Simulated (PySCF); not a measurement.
Gas-phase reaction: 3 SiBr4 + H2 + SiH2 → 4 SiHBr3

Computed with PySCF and rigid-rotor harmonic-oscillator thermochemistry at 1 bar. The comparison is the NASA 1993 polynomial table, which mixes measured and estimated data. † marks an energy on the PBE0/def2-TZVP geometry and frequencies. All species are closed-shell singlets. B3LYP is the form with VWN-RPA correlation. Br: all electrons, no relativistic terms. For this reaction the table lies outside the span of B3LYP, M06-2X, MP2, PBE0, r2SCAN, ωB97M-V, ωB97X-V in their largest bases here; which side is off was not settled. The table's entry may be an old estimate for SiBr4, SiH2, SiHBr3 (not checked at source).

B3LYP/def2-TZVP† gives ΔH°(298 K) = -266.9 kJ.

Question: What does PBE0/def2-SVP† give, and where does the table lie?

Answer: PBE0/def2-SVP†: -274.5 kJ. Table: -210.6 kJ.
